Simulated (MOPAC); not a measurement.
A run for MOPAC: AM1 on C5H12 (SMILES CCC(C)C), a point of a torsion scan.

```
AM1 1SCF PRECISE CHARGE=0 THREADS=1
C5H12

C      1.65714446 1     0.83677108 1     0.07114810 1
C      0.73339783 1     0.22932798 1     1.12235492 1
C     -0.58819523 1    -0.39434971 1     0.60549641 1
C     -0.78004214 1    -0.30900334 1    -0.90790099 1
C     -1.78413025 1     0.25449789 1     1.30305870 1
H      2.53527530 1     1.25207908 1     0.56224225 1
H      1.99445742 1     0.08911045 1    -0.64166915 1
H      1.16504531 1     1.63908443 1    -0.47146947 1
H      0.48849692 1     1.01419182 1     1.84142351 1
H      1.29504323 1    -0.53322462 1     1.66613982 1
H     -0.58663789 1    -1.45808082 1     0.86960616 1
H     -0.83850286 1     0.72501366 1    -1.23772231 1
H     -1.71008711 1    -0.80284056 1    -1.18294442 1
H      0.03022918 1    -0.80102421 1    -1.43832545 1
H     -1.83549429 1     1.31365248 1     1.05852892 1
H     -1.70194137 1     0.15252550 1     2.38308709 1
H     -2.71349972 1    -0.21475755 1     0.98665044 1
```

Output:

```
*******************************************************************************
 **                                                                           **
 **                              MOPAC v23.2.5                                **
 **                                                                           **
 *******************************************************************************
 ** MOPAC's Digital Object Identifier: https://doi.org/10.5281/zenodo.6511958 **
 **                                                                           **
 ** Please cite the open-source release paper for use of this MOPAC version:  **
 ** J. E. Moussa and J. J. P. Stewart (2026)                                  **
 ** MOPAC: An open-source semiempirical molecular orbital program             **
 ** J. Open Source Softw., 11(119), 8025, https://doi.org/10.21105/joss.08025 **
 *******************************************************************************

                              AM1 CALCULATION RESULTS

 *******************************************************************************
 *  AM1        - The AM1 Hamiltonian to be used
 *
 *
 *
 *                 CHARGE ON SYSTEM = 0
 *
 *
 *
 *  PRECISE    - TIGHTER CRITERIA TO BE USED
 *  1SCF       - DO 1 SCF AND THEN STOP
 *  THREADS=1  - MULTI-THREADING NOT USED
 *  T=         - A TIME OF 172800.0 SECONDS REQUESTED
 *  DUMP=N     - RESTART FILE WRITTEN EVERY 7200.0 SECONDS REQUESTED
 *******************************************************************************
AM1 1SCF PRECISE CHARGE=0 THREADS=1
 C5H12

   ATOM   CHEMICAL          X               Y               Z
  NUMBER   SYMBOL      (ANGSTROMS)     (ANGSTROMS)     (ANGSTROMS)

     1       C          1.65714446  *   0.83677108  *   0.07114810  *
     2       C          0.73339783  *   0.22932798  *   1.12235492  *
     3       C         -0.58819523  *  -0.39434971  *   0.60549641  *
     4       C         -0.78004214  *  -0.30900334  *  -0.90790099  *
     5       C         -1.78413025  *   0.25449789  *   1.30305870  *
     6       H          2.53527530  *   1.25207908  *   0.56224225  *
     7       H          1.99445742  *   0.08911045  *  -0.64166915  *
     8       H          1.16504531  *   1.63908443  *  -0.47146947  *
     9       H          0.48849692  *   1.01419182  *   1.84142351  *
    10       H          1.29504323  *  -0.53322462  *   1.66613982  *
    11       H         -0.58663789  *  -1.45808082  *   0.86960616  *
    12       H         -0.83850286  *   0.72501366  *  -1.23772231  *
    13       H         -1.71008711  *  -0.80284056  *  -1.18294442  *
    14       H          0.03022918  *  -0.80102421  *  -1.43832545  *
    15       H         -1.83549429  *   1.31365248  *   1.05852892  *
    16       H         -1.70194137  *   0.15252550  *   2.38308709  *
    17       H         -2.71349972  *  -0.21475755  *   0.98665044  *



          CARTESIAN COORDINATES

    NO.       ATOM           X           Y           Z

     1         C          1.6571      0.8368      0.0711
     2         C          0.7334      0.2293      1.1224
     3         C         -0.5882     -0.3943      0.6055
     4         C         -0.7800     -0.3090     -0.9079
     5         C         -1.7841      0.2545      1.3031
     6         H          2.5353      1.2521      0.5622
     7         H          1.9945      0.0891     -0.6417
     8         H          1.1650      1.6391     -0.4715
     9         H          0.4885      1.0142      1.8414
    10         H          1.2950     -0.5332      1.6661
    11         H         -0.5866     -1.4581      0.8696
    12         H         -0.8385      0.7250     -1.2377
    13         H         -1.7101     -0.8028     -1.1829
    14         H          0.0302     -0.8010     -1.4383
    15         H         -1.8355      1.3137      1.0585
    16         H         -1.7019      0.1525      2.3831
    17         H         -2.7135     -0.2148      0.9867

  H: (AM1): M.J.S. DEWAR ET AL, J. AM. CHEM. SOC. 107 3902-3909 (1985)
  C: (AM1): M.J.S. DEWAR ET AL, J. AM. CHEM. SOC. 107 3902-3909 (1985)

           Empirical Formula: C5 H12  =    17 atoms



      MOLECULAR POINT GROUP   :   C1


      RHF CALCULATION, NO. OF DOUBLY OCCUPIED LEVELS = 16


 -------------------------------------------------------------------------------
 AM1 1SCF PRECISE CHARGE=0 THREADS=1
 C5H12



     1SCF WAS SPECIFIED, SO BFGS WAS NOT USED
     SCF FIELD WAS ACHIEVED


                              AM1 CALCULATION
                                                       MOPAC v23.2.5 Linux




          FINAL HEAT OF FORMATION =        -27.46475 KCAL/MOL =    -114.91252 KJ/MOL


          COSMO AREA              =        131.10 SQUARE ANGSTROMS
          COSMO VOLUME            =        122.49 CUBIC ANGSTROMS

          IONIZATION POTENTIAL    =         11.086750 EV
          HOMO LUMO ENERGIES (EV) =        -11.087  3.853
          NO. OF FILLED LEVELS    =         16
          MOLECULAR WEIGHT        =         72.1498         POINT GROUP:  C1

          MOLECULAR DIMENSIONS (Angstroms)

            Atom       Atom       Distance
            H    17    H     6     5.46639
            H    16    H    14     3.95084
            H    11    H    15     2.76139


          SCF CALCULATIONS        =          1





   ATOM   CHEMICAL          X               Y               Z
  NUMBER   SYMBOL      (ANGSTROMS)     (ANGSTROMS)     (ANGSTROMS)

     1       C          1.65714446  *   0.83677108  *   0.07114810  *
     2       C          0.73339783  *   0.22932798  *   1.12235492  *
     3       C         -0.58819523  *  -0.39434971  *   0.60549641  *
     4       C         -0.78004214  *  -0.30900334  *  -0.90790099  *
     5       C         -1.78413025  *   0.25449789  *   1.30305870  *
     6       H          2.53527530  *   1.25207908  *   0.56224225  *
     7       H          1.99445742  *   0.08911045  *  -0.64166915  *
     8       H          1.16504531  *   1.63908443  *  -0.47146947  *
     9       H          0.48849692  *   1.01419182  *   1.84142351  *
    10       H          1.29504323  *  -0.53322462  *   1.66613982  *
    11       H         -0.58663789  *  -1.45808082  *   0.86960616  *
    12       H         -0.83850286  *   0.72501366  *  -1.23772231  *
    13       H         -1.71008711  *  -0.80284056  *  -1.18294442  *
    14       H          0.03022918  *  -0.80102421  *  -1.43832545  *
    15       H         -1.83549429  *   1.31365248  *   1.05852892  *
    16       H         -1.70194137  *   0.15252550  *   2.38308709  *
    17       H         -2.71349972  *  -0.21475755  *   0.98665044  *

                             CARTESIAN COORDINATES

   1    C        1.657144460     0.836771080     0.071148100
   2    C        0.733397830     0.229327980     1.122354920
   3    C       -0.588195230    -0.394349710     0.605496410
   4    C       -0.780042140    -0.309003340    -0.907900990
   5    C       -1.784130250     0.254497890     1.303058700
   6    H        2.535275300     1.252079080     0.562242250
   7    H        1.994457420     0.089110450    -0.641669150
   8    H        1.165045310     1.639084430    -0.471469470
   9    H        0.488496920     1.014191820     1.841423510
  10    H        1.295043230    -0.533224620     1.666139820
  11    H       -0.586637890    -1.458080820     0.869606160
  12    H       -0.838502860     0.725013660    -1.237722310
  13    H       -1.710087110    -0.802840560    -1.182944420
  14    H        0.030229180    -0.801024210    -1.438325450
  15    H       -1.835494290     1.313652480     1.058528920
  16    H       -1.701941370     0.152525500     2.383087090
  17    H       -2.713499720    -0.214757550     0.986650440


           Empirical Formula: C5 H12  =    17 atoms



      MOLECULAR POINT GROUP   :   C1


                  EIGENVALUES
 -37.32080 -31.47269 -28.14230 -24.77610 -20.33121 -16.35781 -15.38336 -14.71493
 -13.93389 -13.33561 -12.82415 -12.72658 -12.32990 -11.65086 -11.43464 -11.08675
   3.85343   3.94535   4.05241   4.43084   4.55057   4.69884   4.75328   4.80282
   4.93252   5.08515   5.18815   5.21114   5.30127   5.36188   5.51255   5.56097


              NET ATOMIC CHARGES AND DIPOLE CONTRIBUTIONS

  ATOM NO.   TYPE          CHARGE      No. of ELECS.   s-Pop       p-Pop
    1          C          -0.204190        4.2042     1.21399     2.99020
    2          C          -0.151986        4.1520     1.21670     2.93529
    3          C          -0.103747        4.1037     1.21197     2.89178
    4          C          -0.201520        4.2015     1.21535     2.98617
    5          C          -0.206219        4.2062     1.21761     2.98861
    6          H           0.067938        0.9321     0.93206
    7          H           0.071313        0.9287     0.92869
    8          H           0.072271        0.9277     0.92773
    9          H           0.075705        0.9243     0.92430
   10          H           0.073663        0.9263     0.92634
   11          H           0.080587        0.9194     0.91941
   12          H           0.072514        0.9275     0.92749
   13          H           0.068225        0.9318     0.93178
   14          H           0.072534        0.9275     0.92747
   15          H           0.071950        0.9280     0.92805
   16          H           0.070375        0.9296     0.92963
   17          H           0.070588        0.9294     0.92941
 DIPOLE           X         Y         Z       TOTAL
 POINT-CHG.     0.007     0.022    -0.021     0.031
 HYBRID        -0.015     0.009     0.018     0.024
 SUM           -0.008     0.031    -0.003     0.032


          ATOMIC ORBITAL ELECTRON POPULATIONS

     Atom    s        px        py        pz
    1  C   1.21399   0.98997   1.00811   0.99211
    2  C   1.21670   0.94991   1.00219   0.98319
    3  C   1.21197   0.94086   0.99892   0.95201
    4  C   1.21535   1.01531   1.01974   0.95113
    5  C   1.21761   0.97602   1.01009   1.00250
    6  H   0.93206
    7  H   0.92869
    8  H   0.92773
    9  H   0.92430
   10  H   0.92634
   11  H   0.91941
   12  H   0.92749
   13  H   0.93178
   14  H   0.92747
   15  H   0.92805
   16  H   0.92963
   17  H   0.92941

 **********************
 *                    *
 * JOB ENDED NORMALLY *
 *                    *
 **********************




 == MOPAC DONE ==
```

The run finished.

Cost: roughly 0.020 core-seconds.
